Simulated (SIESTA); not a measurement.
SIESTA 5.4.2, DFT, PBE, numerical atomic orbitals DZP, PseudoDojo PBE standard norm-conserving (rewritten from UPF to PSML): RbZrCdF7, supercell, atoms displaced (from the phase in space group 63, mp-558514) (F14Rb2Zr2Cd2), 20 atoms. Basis and mesh were picked for this test and aren't claimed converged.

```yaml
cell: 6.64, 6.64, 8.67 Å; 90, 90, 117°
distance_to_the_nearest_atom: 2.00 to 2.96 Å
task: scf
k mesh: 4×4×4
PAO.BasisSize: DZP
PAO.EnergyShift: 0.01 Ry
MeshCutoff: 300 Ry
ElectronicTemperature: 300 K
MaxSCFIterations: 200
SCF.DM.Tolerance: 0.0001
Diag.ParallelOverK: true
SolutionMethod: diagon (default)
Diag.Algorithm: Divide-and-Conquer (default)
SCF.H.Tolerance: 0.001 eV (default)
k-points: 44
basis_orbitals: 276
electrons: 180
real_space_mesh: 64×64×96
```

Settings of this run: SCF.Mixer.Method = Pulay, SCF.Mixer.Weight = 0.01, SCF.Mixer.History = 6, SCF.Mix.First = true, SCF.Mix = Hamiltonian, SCF.Mixer.Variant = stable; 2 ranks.

```
iteration   FreeEng (eV)     dDmax  dHmax (eV)
---------  -------------  --------  ----------
1          -23161.246577  1.725180   12.608445
2          -23161.917433  0.012160   12.331235
3          -23174.840297  0.456291    1.605587
4          -23174.720055  0.007694    1.614538
5          -23175.399636  0.097595    1.140363
6          -23175.452934  0.018894    0.738411
7          -23175.498325  0.018735    0.148968
8          -23175.498436  0.003595    0.258322
9          -23175.500661  0.011082    0.104026
10         -23175.500802  0.002814    0.058705
11         -23175.500815  0.003844    0.079823
12         -23175.501485  0.003644    0.025393
13         -23175.501497  0.000142    0.022288
14         -23175.501509  0.000264    0.016332
15         -23175.501513  0.000340    0.010589
16         -23175.501514  0.000012    0.010601
17         -23175.501528  0.000584    0.001779
18         -23175.501528  0.000002    0.001757
19         -23175.501529  0.000172    0.000515
20         -23175.501529  0.000008    0.000539
```

It converged after 20 SCF iterations.

The cycle is slow. Which setting should be changed?

Several could match; the one computed here: SCF.Mixer.Weight = 0.35 (9 SCF iterations) or SCF.Mixer.Weight = 0.25 (10 SCF iterations) or SCF.Mixer.Weight = 0.8 (10 SCF iterations), all else kept. The other changes of this size gave: SCF.Mixer.Weight = 0.15 (12); SCF.Mixer.Weight = 0.05 (17); SCF.Mixer.Weight = 0.02 (26). The first change moves the result by: energy equal as printed, forces (largest component) 0.15 meV/Å, pressure under 0.001 GPa. Counts are of single runs.
